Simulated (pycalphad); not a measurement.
**Effect of Al content in Cr-Al**

CALPHAD calculation (pycalphad, COST 507 light-alloy database (1999)), 1 atm. The database dates from 1999; later assessments differ in places, in temperatures and in the compounds included. Amounts are mole fractions of atoms. Kinetics are ignored, which matters at the lower temperatures.

Problem. One of these alloys has its liquidus at 2148 K, its solidus at 2118 K, and holds bcc 1.00 at 720 K. Which?
A) Cr-42Al (at.%)
B) Cr-14Al (at.%)
C) Cr-21Al (at.%)
D) Cr-56Al (at.%)
E) Cr-28Al (at.%)

Solution. B, Cr-14Al (at.%). The others: Cr-21Al (at.%), liquidus 2106, solidus 2030; Cr-28Al (at.%), liquidus 2052, solidus 1918; Cr-42Al (at.%), liquidus 1903, solidus 1646; Cr-56Al (at.%), liquidus 1698, solidus 1597
